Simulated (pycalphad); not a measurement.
CALPHAD calculation (pycalphad, COST 507 light-alloy database (1999)), 1 atm. These are 1990s assessments: newer ones move some temperatures and phases. Amounts are mole fractions of atoms.

Q: Give the equilibrium state of Mg-9.36Al-0.36Mn (at.%) at 217 °C.

A: hcp, fraction 0.867, with 3.2 Al, <0.01 Mn at.%; ALMG_GAMMA, fraction 0.108, with 41.3 Al, no Mn at.%; AL6MN, fraction 0.025, with 85.7 Al, 14.3 Mn at.%.

Q: Give the equilibrium state of Mg-9.36Al-0.36Mn (at.%) at 497 °C.

A: hcp, fraction 0.933, with 7.6 Al, <0.01 Mn at.%; liquid, fraction 0.054, with 24.0 Al, 0.01 Mn at.%; AL11MN4, fraction 0.013, with 73.3 Al, 26.7 Mn at.%.

Database names, with the compositions (at.%) that they take in these runs: AL11MN4: Al 73 Mn 27; ALMG_GAMMA: Mg 59 Al 41; AL6MN: Al 86 Mn 14. An entry "none" or "no" means that the model of the phase leaves that element out.
